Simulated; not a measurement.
# Transmission past a defect: armchair graphene nanoribbon (N = 4, H edges), OH placed on top of one C

Aim: how much does this defect scatter, and at which energies?

Program: an electronic-structure code. Level of theory: DFT PBE, plane waves, PAW; relaxation of a wire's period, in the first sound run; inputs show where later runs differ. Results are calculated unless marked as measured.

## Step 1: The structure

The cell holds 12 atoms: 8 C and 4 H. Its edges and angles: a = 12.543 Å, b = 7.000 Å, c = 4.260 Å, α = 90.0°, β = 90.0°, γ = 90.0°. Vacuum lies along a and b. The structure's axis is c.

Structure file:

```cif
data_structure
_symmetry_space_group_name_H-M 'P 1'
_symmetry_Int_Tables_number 1
_cell_length_a 12.5430
_cell_length_b 7.0000
_cell_length_c 4.2600
_cell_angle_alpha 90.000
_cell_angle_beta 90.000
_cell_angle_gamma 90.000
_cell_volume 374.03
loop_
_atom_site_label
_atom_site_type_symbol
_atom_site_fract_x
_atom_site_fract_y
_atom_site_fract_z
_atom_site_occupancy
C1 C 0.35292 0.50000 0.00000 1
C2 C 0.54900 0.50000 0.00000 1
C3 C 0.35292 0.50000 0.33333 1
C4 C 0.54900 0.50000 0.33333 1
H5 H 0.72093 0.50000 0.37441 1
H6 H 0.27904 0.50000 0.45892 1
C7 C 0.45096 0.50000 0.50000 1
C8 C 0.64705 0.50000 0.50000 1
C9 C 0.45096 0.50000 0.83333 1
C10 C 0.64705 0.50000 0.83333 1
H11 H 0.27904 0.50000 0.87441 1
H12 H 0.72093 0.50000 0.95892 1
```

## Step 2: Relaxation of atoms and period

Band widths follow the bond lengths, so the wire is relaxed first. The atoms and the third cell vector are free; the box across stays fixed as vacuum. A Fermi-Dirac smearing is set since the result may be a metal. The pressure printed is a third of the stress's trace over the whole box, vacuum included; only the stress along the axis is relaxed.

File input.yaml:

```yaml
crystal:
  lattice:
    - [12.543, 0.0, 0.0]
    - [0.0, 7.0, 0.0]
    - [0.0, 0.0, 4.26]
  atoms:
    - { symbol: C, position: [0.352917738, 0.5, 0.0] }
    - { symbol: C, position: [0.549004172, 0.5, 0.0] }
    - { symbol: C, position: [0.352917738, 0.5, 0.333333333] }
    - { symbol: C, position: [0.549004172, 0.5, 0.333333333] }
    - { symbol: H, position: [0.720925025, 0.5, 0.374413146] }
    - { symbol: H, position: [0.279040102, 0.5, 0.458920188] }
    - { symbol: C, position: [0.450960955, 0.5, 0.5] }
    - { symbol: C, position: [0.647047389, 0.5, 0.5] }
    - { symbol: C, position: [0.450960955, 0.5, 0.833333333] }
    - { symbol: C, position: [0.647047389, 0.5, 0.833333333] }
    - { symbol: H, position: [0.279040102, 0.5, 0.874413146] }
    - { symbol: H, position: [0.720925025, 0.5, 0.958920188] }
kpoints:
  mp_grid: { grid: [1, 1, 19] }
scf:
  occupations: { method: fermi_dirac, width: 0.05 }
hamiltonian:
  xc: pbe
relax:
  cell: { fix: [a, b, alpha, beta, gamma] }
  max_steps: 60
```

Run with:

```console
dft run input.yaml --threads 8 --pin off --max-ram 16384MiB --backend cpu --events-out ev --progress --plain --runs-dir out
```

Numbers of over 12 decimals in the logs are rounded to 6 here.

Output:

```text
Engine: dft, aarch64-unknown-linux-gnu
Pseudopotentials: kind: paw
Pseudopotential: C, paw, valence charge 4, recommended cutoff 420 eV (normal), C.paw
Pseudopotential: H, paw, valence charge 1, recommended cutoff 420 eV (normal), H.paw
Functional definition: PBE
  parameter kappa = 0.804
  parameter beta = 0.066725
  exchange = pbe_x(kappa = kappa, mu = beta*pi^2/3)
  correlation = pbe_c(beta = beta)
Crystal: 12 atoms, lattice volume = 374.032 Å³
Basis set: ecut = 420 eV, 7325 PW (Γ), exchange–correlation on 180×96×60 points (8 copies of the dense FFT grid, shifted against one another)
Bands: 30, of which v1, the nominal top of the filled ones, is band 18 counted from 1 (17 counted from 0)
Symmetry: 8 space group operations
Space group: Pmma (ITA 51), of the structure as read, at distance tolerance 7.2e-5 Å
k-points: 10 of 19
Non-local potential: C, projectors of the file, l = 0: 2, l = 1: 2, l = 2: 1
Non-local potential: H, projectors of the file, l = 0: 2, l = 1: 1
PAW form: soft (Blöchl's): semilocal exchange-correlation on the pseudo side does not see the compensation charge
PAW one-centre angular grid: C, 110 points (default); XC on 64 Gauss nodes
PAW one-centre angular grid: H, 110 points (default); XC on 64 Gauss nodes
Initial density: superposition of atomic densities (neutral atoms: chi_scale 0, normalization atom), corrected by the library's trained network
Initial wavefunctions: pseudopotential atomic-orbital guess
Functional: x = pbe(κ = 0.804, μ = 0.219515), c = pbe(β = 0.066725)
SCF iter   1: F=—  HF=-2070.581422 eV  |F-HF|=—  |Δ(HF+E_count)|=         —  Δρ=2.40e-3  dr2=5.58e-2  ethr=1.77e-3  ⟨swp⟩=6.5  Hψ=1610  notcnv=0  defer=21
preconditioner: auto → Resta (q_TF=auto, 1.847 Å⁻¹)  ε∞=1.7  [insulator: Δε(μ)=2.362 eV  Ē_g=13.655 eV  σ=0.050 eV  W_gap=1.00  n_scr=44 (ndim 8)  ℏωp=11.5 eV  f_vac=0.666  D(μ)=0.00/eV (n_scr^D=0)  ε∞_Penn≈1.7  vacuum switching on, ρ_ref=1.4e-2 e/Å³]
SCF iter   2: F=—  HF=-2070.568323 eV  |F-HF|=—  |Δ(HF+E_count)|=   1.31e-2  Δρ=1.51e-3  dr2=8.40e-3  ethr=1.55e-4  ⟨swp⟩=2.4  Hψ=549  notcnv=0  defer=49
SCF iter   3: F=—  HF=-2070.567869 eV  |F-HF|=—  |Δ(HF+E_count)|=   4.54e-4  Δρ=6.53e-4  dr2=1.66e-3  ethr=2.33e-5  ⟨swp⟩=2.0  Hψ=457  notcnv=0  defer=49
SCF iter   4: F=—  HF=-2070.568460 eV  |F-HF|=—  |Δ(HF+E_count)|=   5.91e-4  Δρ=1.35e-4  dr2=6.39e-5  ethr=4.61e-6  ⟨swp⟩=2.6  Hψ=480  notcnv=0  defer=49
SCF iter   5: F=—  HF=-2070.568611 eV  |F-HF|=—  |Δ(HF+E_count)|=   1.51e-4  Δρ=3.44e-5  dr2=2.64e-6  ethr=1.77e-7  ⟨swp⟩=2.1  Hψ=490  notcnv=0  defer=49
SCF iter   6: F=-2070.568613 eV  HF=-2070.568613 eV  |F-HF|=7.54e-8  |Δ(HF+E_count)|=   1.27e-6  Δρ=4.59e-6  dr2=3.58e-8  ethr=2.78e-10  ⟨swp⟩=3.1  Hψ=1144  notcnv=0
SCF 1 converged in 6 iterations: F = -2070.568613 eV  dr2 = 3.58e-8
  greatest PAW one-centre occupation: 0.674 electrons in one spin orbital (limit 2), on the C atom at site 8 (counted from 0), in its partial waves of l = 0
relax step   1: F+E_penalty+E_count = -2070.56861274 eV  Δ(F+E_penalty+E_count) = +0.000e0 eV  max|allowed force component| = 2.629e0 eV/Å  Δτ_max = 0.0000 Å  P = +0.257 GPa  Ω = 374.032 Å³  fix = [a, b, alpha, beta, gamma]  reactions: a +0.246, b +0.092 GPa  (6 SCF iters, dr2 threshold 1.00e-7 eV, accepted)
Crystal: 12 atoms, lattice volume = 379.062 Å³
Basis set: ecut = 420 eV, 7441 PW (Γ), exchange–correlation on 180×96×60 points (8 copies of the dense FFT grid, shifted against one another)
Initial density: handed on by an earlier stage of this run
Initial wavefunctions: those handed on with the density
iter 1 solved again at ethr=2.60e-4 eV; its pass at ethr=3.10e-3 eV (dr2=9.36e-2 eV) is discarded
SCF iter   1: F=—  HF=-2070.808533 eV  |F-HF|=—  |Δ(HF+E_count)|=         —  Δρ=6.19e-3  dr2=9.82e-2  ethr=2.60e-4  ⟨swp⟩=3.9  Hψ=1394  notcnv=0
preconditioner: auto → Resta (q_TF=auto, 1.843 Å⁻¹)  ε∞=1.7  [insulator: Δε(μ)=2.503 eV  Ē_g=13.471 eV  σ=0.050 eV  W_gap=1.00  n_scr=44 (ndim 8)  ℏωp=11.4 eV  f_vac=0.675  D(μ)=0.00/eV (n_scr^D=0)  ε∞_Penn≈1.7  vacuum switching on, ρ_ref=1.3e-2 e/Å³]
SCF iter   2: F=—  HF=-2070.785928 eV  |F-HF|=—  |Δ(HF+E_count)|=   2.26e-2  Δρ=2.61e-3  dr2=1.21e-2  ethr=2.60e-4  ⟨swp⟩=2.6  Hψ=558  notcnv=0
SCF iter   3: F=—  HF=-2070.785381 eV  |F-HF|=—  |Δ(HF+E_count)|=   5.46e-4  Δρ=1.03e-3  dr2=2.02e-3  ethr=3.36e-5  ⟨swp⟩=2.1  Hψ=439  notcnv=0
SCF iter   4: F=—  HF=-2070.785492 eV  |F-HF|=—  |Δ(HF+E_count)|=   1.10e-4  Δρ=2.41e-4  dr2=1.07e-4  ethr=5.60e-6  ⟨swp⟩=2.1  Hψ=410  notcnv=0
SCF iter   5: F=—  HF=-2070.785635 eV  |F-HF|=—  |Δ(HF+E_count)|=   1.43e-4  Δρ=3.37e-5  dr2=3.77e-6  ethr=2.97e-7  ⟨swp⟩=2.2  Hψ=447  notcnv=0
SCF iter   6: F=-2070.785637 eV  HF=-2070.785637 eV  |F-HF|=1.21e-7  |Δ(HF+E_count)|=   1.67e-6  Δρ=7.81e-6  dr2=1.64e-7  ethr=3.33e-9  ⟨swp⟩=5.0  Hψ=975  notcnv=0
SCF 2 converged in 6 iterations: F = -2070.785637 eV  dr2 = 1.64e-7
  greatest PAW one-centre occupation: 0.675 electrons in one spin orbital (limit 2), on the C atom at site 9 (counted from 0), in its partial waves of l = 0
relax step   2: F+E_penalty+E_count = -2070.78563668 eV  Δ(F+E_penalty+E_count) = -2.170e-1 eV  max|allowed force component| = 8.073e-1 eV/Å  Δτ_max = 0.0565 Å  P = +0.050 GPa  Ω = 379.062 Å³  energy of the carried Pulay correction = -4.040e-3 eV  fix = [a, b, alpha, beta, gamma]  reactions: a +0.319, b +0.079 GPa  (6 SCF iters, dr2 threshold 1.20e-6 eV, accepted)
Crystal: 12 atoms, lattice volume = 379.464 Å³
iter 1 solved again at ethr=2.41e-5 eV; its pass at ethr=3.10e-3 eV (dr2=8.66e-3 eV) is discarded
SCF iter   1: F=—  HF=-2070.803842 eV  |F-HF|=—  |Δ(HF+E_count)|=         —  Δρ=1.88e-3  dr2=9.64e-3  ethr=2.41e-5  ⟨swp⟩=2.3  Hψ=1287  notcnv=0
preconditioner: auto → Resta (q_TF=auto, 1.843 Å⁻¹)  ε∞=1.7  [insulator: Δε(μ)=2.478 eV  Ē_g=13.480 eV  σ=0.050 eV  W_gap=1.00  n_scr=44 (ndim 8)  ℏωp=11.4 eV  f_vac=0.672  D(μ)=0.00/eV (n_scr^D=0)  ε∞_Penn≈1.7  vacuum switching on, ρ_ref=1.3e-2 e/Å³]
SCF iter   2: F=—  HF=-2070.801032 eV  |F-HF|=—  |Δ(HF+E_count)|=   2.81e-3  Δρ=7.62e-4  dr2=1.08e-3  ethr=2.41e-5  ⟨swp⟩=2.0  Hψ=435  notcnv=0
SCF iter   3: F=—  HF=-2070.800996 eV  |F-HF|=—  |Δ(HF+E_count)|=   3.57e-5  Δρ=2.51e-4  dr2=1.71e-4  ethr=3.00e-6  ⟨swp⟩=2.2  Hψ=467  notcnv=0
SCF iter   4: F=—  HF=-2070.800978 eV  |F-HF|=—  |Δ(HF+E_count)|=   1.78e-5  Δρ=7.04e-5  dr2=9.81e-6  ethr=4.76e-7  ⟨swp⟩=2.2  Hψ=466  notcnv=0
SCF iter   5: F=-2070.800981 eV  HF=-2070.800981 eV  |F-HF|=1.10e-7  |Δ(HF+E_count)|=   2.10e-6  Δρ=1.34e-5  dr2=4.25e-7  ethr=3.33e-9  ⟨swp⟩=5.0  Hψ=994  notcnv=0
SCF 3 converged in 5 iterations: F = -2070.800981 eV  dr2 = 4.25e-7
  greatest PAW one-centre occupation: 0.677 electrons in one spin orbital (limit 2), on the C atom at site 9 (counted from 0), in its partial waves of l = 0
relax step   3: F+E_penalty+E_count = -2070.80098068 eV  Δ(F+E_penalty+E_count) = -1.534e-2 eV  max|allowed force component| = 6.886e-2 eV/Å  Δτ_max = 0.0135 Å  P = +0.068 GPa  Ω = 379.464 Å³  energy of the carried Pulay correction = -4.361e-3 eV  fix = [a, b, alpha, beta, gamma]  reactions: a -0.044, b +0.077 GPa  (5 SCF iters, dr2 threshold 1.20e-6 eV, accepted)
[...]
relax step   4: F+E_penalty+E_count = -2070.80118759 eV  Δ(F+E_penalty+E_count) = -2.069e-4 eV  max|allowed force component| = 1.480e-2 eV/Å  Δτ_max = 0.0023 Å  P = +0.020 GPa  Ω = 379.644 Å³  energy of the carried Pulay correction = -4.505e-3 eV  fix = [a, b, alpha, beta, gamma]  reactions: a -0.017, b +0.077 GPa  (4 SCF iters, dr2 threshold 2.96e-7 eV, accepted)
[...]
relax step   5: F+E_penalty+E_count = -2070.80121073 eV  Δ(F+E_penalty+E_count) = -2.314e-5 eV  max|allowed force component| = 7.753e-3 eV/Å  Δτ_max = 0.0007 Å  P = +0.022 GPa  Ω = 379.645 Å³  energy of the carried Pulay correction = -4.505e-3 eV  fix = [a, b, alpha, beta, gamma]  reactions: a -0.007, b +0.077 GPa  (4 SCF iters, dr2 threshold 1.37e-8 eV, accepted)
Initial wavefunctions: pseudopotential atomic-orbital guess (no wavefunctions were taken with the density)
iter 1 solved again at ethr=3.72e-7 eV; its pass at ethr=3.10e-3 eV (dr2=1.34e-4 eV) is discarded
SCF iter   1: F=—  HF=-2070.804497 eV  |F-HF|=—  |Δ(HF+E_count)|=         —  Δρ=7.74e-5  dr2=1.67e-6  ethr=3.72e-7  ⟨swp⟩=3.8  Hψ=2571  notcnv=0
preconditioner: auto → Resta (q_TF=auto, 1.842 Å⁻¹)  ε∞=1.7  [insulator: Δε(μ)=2.460 eV  Ē_g=13.480 eV  σ=0.050 eV  W_gap=1.00  n_scr=44 (ndim 8)  ℏωp=11.4 eV  f_vac=0.672  D(μ)=0.00/eV (n_scr^D=0)  ε∞_Penn≈1.7  vacuum switching on, ρ_ref=1.3e-2 e/Å³]
SCF iter   2: F=—  HF=-2070.805454 eV  |F-HF|=—  |Δ(HF+E_count)|=   9.58e-4  Δρ=3.91e-5  dr2=3.88e-7  ethr=4.64e-9  ⟨swp⟩=2.0  Hψ=547  notcnv=0
SCF iter   3: F=—  HF=-2070.805873 eV  |F-HF|=—  |Δ(HF+E_count)|=   4.18e-4  Δρ=4.02e-6  dr2=1.63e-8  ethr=1.08e-9  ⟨swp⟩=2.0  Hψ=565  notcnv=0
SCF iter   4: F=—  HF=-2070.805882 eV  |F-HF|=—  |Δ(HF+E_count)|=   8.93e-6  Δρ=5.64e-7  dr2=8.86e-10  ethr=4.52e-11  ⟨swp⟩=2.2  Hψ=474  notcnv=0
SCF iter   5: F=—  HF=-2070.805882 eV  |F-HF|=—  |Δ(HF+E_count)|=   2.03e-9  Δρ=2.69e-7  dr2=4.57e-10  ethr=1.00e-12  ⟨swp⟩=5.6  Hψ=1050  notcnv=0
SCF iter   6: F=-2070.805882 eV  HF=-2070.805882 eV  |F-HF|=3.97e-9  |Δ(HF+E_count)|=   1.04e-9  Δρ=5.80e-8  dr2=1.22e-11  ethr=1.00e-12  ⟨swp⟩=3.2  Hψ=1126  notcnv=0
SCF 6 converged in 6 iterations: F = -2070.805882 eV  dr2 = 1.22e-11
relax step   6: F+E_penalty+E_count = -2070.80588154 eV  Δ(F+E_penalty+E_count) = -4.671e-3 eV  max|allowed force component| = 7.174e-3 eV/Å  Δτ_max = 0.0000 Å  P = +0.036 GPa  Ω = 379.645 Å³  fix = [a, b, alpha, beta, gamma]  reactions: a -0.003, b +0.096 GPa  stress off target by 1.49e-2 GPa on what of the cell is left free  SCF on the basis re-selected at this cell (its energy is not comparable with the rows above)  (6 SCF iters)
basis re-selected at this cell: Δ(F+E_penalty+E_count) = -4.671e-3 eV, ΔP = +0.014 GPa vs the last step (what re-selecting the basis moved, of the pressure what is left beyond the Pulay correction that the steps carried, after the strain that the cell walked since its last selection, with what the two solves' SCF thresholds leave and, on support functions, any second-order correction that the steps lacked; it is no m [...]
SCF converged after 6 iterations
Free energy (F): -2070.805882 eV
Harris-Foulkes:  -2070.805882 eV  (|F-HF|=3.97e-9)
Internal energy: -2070.805882 eV  (E = F + TS)
E sigma→0 (E₀):  -2070.805882 eV
Fermi energy:    -1.617628 eV
--- Per-component energies (eV) ---
  E_band       = -369.908384
  E_kinetic    = 778.857775
  E_local      = -5957.738418  (includes V_loc(G=0)·N_el)
  E_nonlocal   = 225.558442
  E_hartree    = 2580.079343
  E_xc         = -418.525073
  E_vxc        = -519.629211  (∫ρ·V_xc dr)
  E_paw        = -796.931120  (= ΣΔE_a)
  E_vpaw       = -57.110392  (= ΣTr[D̂ρ^β])
  E_aug_tail   = -0.005454  (compensation charges beyond the density's cutoff)
  E_ewald      = 1517.898623
  E_smearing   = -0.000000  (= −TS)
  E_closure    = 0.000000  (closes the sum)
  Σ components = -2070.805882   (vs F -2070.805882, Δ=0.00e0)
--- Forces (eV/Å), atoms counted from 1 ---
  atom   1  C     -0.00195172    -0.00000000     0.00717434
  atom   2  C     -0.00100623    -0.00000000    -0.00404905
  atom   3  C     -0.00195172    -0.00000000    -0.00717434
  atom   4  C     -0.00100623     0.00000000     0.00404905
  atom   5  H     -0.00128332     0.00000000    -0.00197854
  atom   6  H      0.00128332     0.00000000     0.00197854
  atom   7  C      0.00100623     0.00000000    -0.00404905
  atom   8  C      0.00195172    -0.00000000     0.00717434
  atom   9  C      0.00100623    -0.00000000     0.00404905
  atom  10  C      0.00195172    -0.00000000    -0.00717434
  atom  11  H      0.00128332     0.00000000    -0.00197854
  atom  12  H     -0.00128332     0.00000000     0.00197854
  max |Σ_I F_I| component: 8.67e-19 eV/Å
--- Stress (GPa, compression-positive) ---
       -0.003172       0.000000       0.000000
        0.000000       0.095843       0.000000
        0.000000       0.000000       0.014860
  P = ⅓ Tr σ = 0.0358 GPa (0.358 kbar)
--- Relaxed structure (5 steps of the walk, 5 accepted, 1 SCFs on fresh bases) ---
  F+E_penalty+E_count = -2070.80588154 eV   max|allowed force component| = 7.174e-3 eV/Å   (the final SCF, on the basis selected at the relaxed cell)
  cell:  # Å, volume = 379.6446 Å³
    - [12.543, 0.0, 0.0]
    - [0.0, 7.0, 0.0]
    - [0.0, 0.0, 4.323921]
  atoms:
    - { symbol: C, position: [0.354758, 0.5, 0.00825747] }
    - { symbol: C, position: [0.548979, 0.5, -0.000674905] }
    - { symbol: C, position: [0.354758, 0.5, 0.325076] }
    - { symbol: C, position: [0.548979, 0.5, 0.334008] }
    - { symbol: H, position: [0.721727, 0.5, 0.389701] }
    - { symbol: H, position: [0.278238, 0.5, 0.443633] }
    - { symbol: C, position: [0.450986, 0.5, 0.499325] }
    - { symbol: C, position: [0.645207, 0.5, 0.508257] }
    - { symbol: C, position: [0.450986, 0.5, 0.834008] }
    - { symbol: C, position: [0.645207, 0.5, 0.825076] }
    - { symbol: H, position: [0.278238, 0.5, 0.889701] }
    - { symbol: H, position: [0.721727, 0.5, 0.943633] }
```

The job ended after 6.6 s (8 threads of Arm Neoverse V1, shared host; peak memory 0.91 GiB).

Relaxation path:

```tsv
step	energy less that of the first step (eV)	largest force component (eV/Å)	pressure (GPa)	volume (Å³)
1	0.0000	2.6294	0.26	374.03
2	-0.2170	0.8073	0.05	379.06
3	-0.2324	0.0689	0.07	379.46
4	-0.2326	0.0148	0.02	379.64
5	-0.2326	0.0078	0.02	379.64
6*	-0.2373	0.0072	0.04	379.64
```

Relaxation steps marked * repeat the geometry before them on a plane-wave basis chosen anew for their cell, so energy and pressure can jump there.

Forces are held to the 8 operations that the run works with; a distortion that breaks them can't arise in this run.

```tsv
cell as run	before	after	change
c (Å)	4.260	4.324	+1.5 %
```

The atoms that moved most (Å, along periodic axes as changes of fractional coordinates times the final cell, across vacuum about the mean position):

```tsv
atom	dx	dy	dz	length
H12	0.010	0.000	-0.066	0.067
H6	-0.010	0.000	-0.066	0.067
H5	0.010	0.000	0.066	0.067
H11	-0.010	0.000	0.066	0.067
C1	0.023	0.000	0.036	0.043
C8	-0.023	0.000	0.036	0.043
C3	0.023	0.000	-0.036	0.043
C10	-0.023	0.000	-0.036	0.043
```

Numbers from this step:

* cell length along the wire: 4.324 Å

The cell's length comes to 4.324 Å with spin left out.

(Continued in part 2 of 5.)

[Logs are printed without paths, hosts, clocks, repeated set-up lines and the standing remarks that a program may print on its own settings, such as how far it seeks lower states.]

[Hosts, paths, dates, database ids (printed as entryN), source tags and the programs' standing remarks are cut or masked in the printed files.]
